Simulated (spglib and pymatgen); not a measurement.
Simulated powder pattern, Cu Kα, λ = 1.54184 Å (kinematic, ideal powder, no thermal factors, no anomalous dispersion; the 14 strongest lines at most, above 1 %, up to 2θ = 90°):

| 2θ (°) | I/Imax (%) |
|---|---|
| 10.90 | 9.3 |
| 32.29 | 100 |
| 33.13 | 32 |
| 33.63 | 34 |
| 40.07 | 6.3 |
| 40.96 | 13 |
| 44.65 | 18 |
| 47.93 | 31 |
| 56.71 | 8.7 |
| 57.04 | 9.5 |
| 58.65 | 16 |
| 59.30 | 18 |
| 67.58 | 14 |
| 79.31 | 5.9 |

Problem. Which structure gives this pattern?
A. Li2CoO2, P-3m1 (No. 164), a = b = 3.1530 Å, c = 5.1242 Å, α = β = 90.00°, γ = 120.00°
B. Sr4Bi2O, I4/mmm (No. 139), a = b = 5.0353 Å, c = 17.5880 Å, α = β = γ = 90.00°
C. Sr2Co2O5, Pnma (No. 62), a = 5.3297 Å, b = 16.2348 Å, c = 5.4081 Å, α = β = γ = 90.00°
D. SrCo6O11, P6₃/mmc (No. 194), a = b = 5.5851 Å, c = 12.2995 Å, α = β = 90.00°, γ = 120.00°

Solution. C, Sr2Co2O5, Pnma (No. 62), a = 5.3297 Å, b = 16.2348 Å, c = 5.4081 Å, α = β = γ = 90.00°

Other candidates: Sr4Bi2O, DFT-relaxed, Materials Project mp-1025351; Li2CoO2, DFT-relaxed, Materials Project mp-755297; SrCo6O11, DFT-relaxed, Materials Project mp-18381.

Structure: Materials Project mp-645208, relaxed with DFT. Analysis: spglib and pymatgen, 0.01 Å.
